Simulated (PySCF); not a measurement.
CCl2F2, SMILES C(Cl)(F)(F)Cl.

Geometry: PBE-D3(BJ)/def2-SVP.

These are SMD-M06-2X/def2-SVP run with PySCF values and carry that method's errors.

Solvation free energies are E(SMD) − E(gas) at the gas-phase geometry, for 1 M in both phases. In vacuum the dipole moment is 0.42 D.

Computed solvation free energies in water, methanol, diethylether:
```csv
solvent,ΔG(solv) (kcal/mol),its non-electrostatic (CDS) part,dipole (D)
water,2.3,2.7,0.46
methanol,-1.4,-1.0,0.46
diethylether,-1.6,-1.4,0.45
```
